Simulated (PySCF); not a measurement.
Gas-phase reaction: SiCl4 + 2 HCl ⇌ SiH2Cl + 5 Cl

Energies from PySCF (xtb for GFN2), thermal terms from the rigid-rotor harmonic-oscillator model, ideal gas at 1 bar. † marks an energy on the PBE0/def2-TZVP geometry and frequencies; other levels use their own. MP2 freezes the core. Open shells (unrestricted): SiH2Cl (multiplicity 2), Cl (multiplicity 2); the rest are closed-shell singlets. GFN2 has no spin-polarisation term. Spin-orbit splitting is ignored; it lowers the true energy and changes the entropy of Cl. SiH2Cl: computed as isolated molecules; such fragments, hydroxides, amides, oligomers or adducts are transient or little studied in the gas. MP2 isn't extrapolated to the basis-set limit.

MP2/def2-TZVPP† gives ΔH°(298 K) = 1525 kJ.

Q: What do GFN2-xTB, ωB97X-V/def2-TZVP†, PBE0/def2-QZVP† give?

A: GFN2-xTB: 1313 kJ; ωB97X-V/def2-TZVP†: 1478 kJ; PBE0/def2-QZVP†: 1466 kJ. For scale, ΔH°(298 K) is 1525 kJ at this level, 1503 kJ at ωB97M-V/def2-TZVP†, and runs from 947 to 1719 kJ over the 20 levels computed.
